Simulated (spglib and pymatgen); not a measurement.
```
Sm3OsO7
1.0
    5.38248    -3.69830     0.00000
    5.38248     3.69830     0.00000
    0.00000     0.00000     7.48906
Sm Os O
6 2 14
Direct
  0.00000   0.00000   0.00000
  0.00000   0.00000   0.50000
  0.07642   0.47518   0.75000
  0.92358   0.52482   0.25000
  0.47518   0.07642   0.25000
  0.52482   0.92358   0.75000
  0.50000   0.50000   0.00000
  0.50000   0.50000   0.50000
  0.41293   0.58707   0.75000
  0.58707   0.41293   0.25000
  0.89296   0.84274   0.75000
  0.10704   0.15726   0.25000
  0.84274   0.89296   0.25000
  0.15726   0.10704   0.75000
  0.81450   0.43876   0.96105
  0.18550   0.56124   0.03895
  0.18550   0.56124   0.46105
  0.81450   0.43876   0.53895
  0.43876   0.81450   0.03895
  0.56124   0.18550   0.96105
  0.56124   0.18550   0.53895
  0.43876   0.81450   0.46105
```

Question: Compute the reciprocal basis b1, b2, b3 (a_i·b_j = 2π δ_ij).

Answer: rows in 1/Å:
```
 0.5837  -0.8495   0.0000
 0.5837   0.8495   0.0000
 0.0000   0.0000   0.8390
```

Zone volume 0.8320 Å⁻³.

Question: Reduce the Γ-centred 6×6×6 Monkhorst–Pack mesh by symmetry and time reversal: how many points are left?

Answer: 52 of 216.

The structure is the DFT-relaxed one (GGA, GGA+U or r2SCAN) of Materials Project entry mp-5447. (spglib and pymatgen; tolerance 0.01 Å.)
